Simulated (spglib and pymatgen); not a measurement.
Rb$_{2}$LiTlCl$_{6}$: a form to analyse

Space group Fm-3m (No. 225); a = b = c = 10.454 Å, α = β = γ = 90.00°

```tsv
atom	site	symmetry	x	y	z
Rb	8c	-43m	0.2500	0.2500	0.2500
Li	4b	m-3m	0.5000	0.5000	0.5000
Tl	4a	m-3m	0.0000	0.0000	0.0000
Cl	24e	4m.m	0.0000	0.0000	0.2509
```

### Question
Which lines does a powder of this crystal give with Cu Kα radiation (λ = 1.54184 Å)?

### Answer
Simulated powder pattern, Cu Kα, λ = 1.54184 Å (kinematic, ideal powder, no thermal factors, no anomalous dispersion; the 30 strongest lines at most, above 1 %, up to 2θ = 90°):

```tsv
2θ (°)	I/Imax (%)	hkl
14.68	82	(111)
16.96	14	(200)
24.08	100	(220)
28.32	56	(311)
29.60	15	(222)
34.31	77	(400)
37.50	27	(331)
38.51	7.0	(420)
42.36	48	(422)
45.06	21	(511)+(333)
49.31	53	(440)
51.74	22	(531)
52.52	3.6	(442)+(600)
55.60	22	(620)
57.84	7.9	(533)
58.57	4.2	(622)
61.45	18	(444)
63.56	12	(711)+(551)
64.25	1.6	(640)
66.99	25	(642)
69.01	14	(731)+(553)
72.31	8.2	(800)
74.26	4.0	(733)
74.91	2.1	(644)+(820)
77.48	13	(822)+(660)
79.38	7.6	(751)+(555)
82.54	23	(840)
84.42	8.5	(753)+(911)
87.55	6.5	(664)
89.42	5.0	(931)
```

Structure: Materials Project mp-989579, relaxed with DFT. (spglib and pymatgen; tolerance 0.01 Å.)
